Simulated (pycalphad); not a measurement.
## Phase fractions of Al-13Cu-3.363Fe (wt.%)

All values are pycalphad results on the COST 507 light-alloy database (1999) (1 atm), not direct measurements. The data set is of 1999 and partly superseded. The system is extrapolated from its subsystems; higher-order compounds may be missing. Amounts are mole fractions of atoms.

```csv
T (K),liquid,AL13FE4,fcc,ALCU_THETA
1075,1.000,-,-,-
1025,0.974,0.026,-,-
975,0.954,0.046,-,-
925,0.941,0.059,-,-
875,0.615,0.072,0.313,-
825,0.268,0.075,0.657,-
775,-,0.076,0.775,0.149
725,-,0.076,0.762,0.163
675,-,0.076,0.753,0.171
625,-,0.076,0.748,0.176
575,-,0.076,0.745,0.179
525,-,0.076,0.743,0.181
```

Database names, with the compositions (at.%) that they take in these runs: AL13FE4: Al 76 Fe 24; ALCU_THETA: Al 67 Cu 32.
